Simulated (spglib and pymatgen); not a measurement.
Space group P1 (No. 1); a = 5.709 Å, b = 5.710 Å, c = 5.714 Å, α = 60.14°, β = 60.15°, γ = 60.08°

```
atom  site  symmetry       x       y       z
----  ----  --------  ------  ------  ------
Mg      1a         1  0.9904  0.9999  0.0053
Te      1a         1  0.4960  0.5000  0.5020
Pb      1a         1  0.7286  0.7426  0.7594
Pb      1a         1  0.2244  0.2575  0.2649
O       1a         1  0.2523  0.7426  0.7401
O       1a         1  0.2714  0.7394  0.2457
O       1a         1  0.7427  0.7352  0.2744
O       1a         1  0.7525  0.2616  0.2590
O       1a         1  0.7333  0.2639  0.7465
O       1a         1  0.2584  0.2574  0.7288
```

Treat the ions as point charges Mg +2, Te +6, Pb +2, O -2: what are the Madelung potentials and the lattice sum per formula unit?

Ewald energy -387.90 eV per MgTe(PbO3)2 (-37427 kJ/mol). Potentials: Mg (1a) -29.23 V, Te (1a) -59.13 V, Pb (1a at 0.729, 0.743, 0.759) -19.25 V, Pb (1a at 0.224, 0.258, 0.265) -19.25 V, O (1a at 0.252, 0.743, 0.740) 23.78 V, O (1a at 0.271, 0.739, 0.246) 23.79 V, O (1a at 0.743, 0.735, 0.274) 23.84 V, O (1a at 0.752, 0.262, 0.259) 23.83 V, O (1a at 0.733, 0.264, 0.747) 23.82 V, O (1a at 0.258, 0.257, 0.729) 23.75 V (zero of potential: the cell average). This is the point-charge term alone, without repulsion, polarisation or covalency.

Coordinates from mp-1222171 of the Materials Project (computed, not measured). Worked out with spglib and pymatgen to 0.01 Å.
